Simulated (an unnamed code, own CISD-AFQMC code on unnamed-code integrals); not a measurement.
H2FNSi, SMILES `N[Si]F` (lower singlet) (charge 0, multiplicity 1). This singlet lies 2.76 eV below the relaxed triplet at the level frozen-core CCSD(T)/cc-pVTZ // PBE0-D3(BJ)/def2-TZVP (unnamed code).

Cartesian coordinates (Å):
```xyz
5

N     -0.5914    -0.0744     0.0040
Si     0.9457    -0.7041     0.3762
F      1.8473     0.5360    -0.1534
H     -0.7614     0.8256    -0.4226
H     -1.4403    -0.5831     0.1959
```
Charge 0, multiplicity 1.

Frozen-core correlation energies in cc-pVDZ at a geometry from PBE0-D3(BJ)/def2-TZVP, on an HF energy of -444.04720 Ha (<S^2> = 0.00). Wave-function levels are from the unnamed code, the walk from an own CISD-AFQMC code on the unnamed code integrals (time step 0.005/Ha, trial state from CCSD amplitudes, largest double 0.10).

```tsv
level	correlation energy (mHa)
MP2	-439.1
CCSD	-462.0
CCSD(T)	-472.6
CCSDT(Q)	-474.5
```

**Question.** What correlation energy does phaseless AFQMC give, and where does it lie among these levels?

**Answer.** -475.1 ± 0.4 mHa (one standard error). AFQMC minus each level: MP2 -36.0 mHa, CCSD -13.1 mHa, CCSD(T) -2.5 mHa, CCSDT(Q) -0.6 mHa.
